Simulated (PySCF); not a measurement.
Computed IR spectrum (relative IR intensity) of a molecule C2H5BFNO. Geometry: B3LYP-D3(BJ)/def2-SVP. Other conformers were not sampled. Level of theory: B3LYP-D3(BJ)/def2-SVP (PySCF 2.14.0). No scaling factor is applied to the harmonic values.

```tsv
ν (cm⁻¹)	relative intensity
123	2.9
414	3.4
421	50
613	6.1
894	4.0
994	29
1045	4.6
1132	23
1161	3.0
1184	4.4
1202	16
1318	8.6
1394	3.8
1458	19
1499	4.4
1619	100
3038	15
3065	6.1
3107	9.2
3601	15
3708	13
```

Q: Identify the compound among the candidates.
(A) C/N=C/B(O)F
(B) C/C=N/B(O)F
(C) NB1OC[C@@H]1F
(D) NB(O)/C=C/F

A: C, NB1OC[C@@H]1F
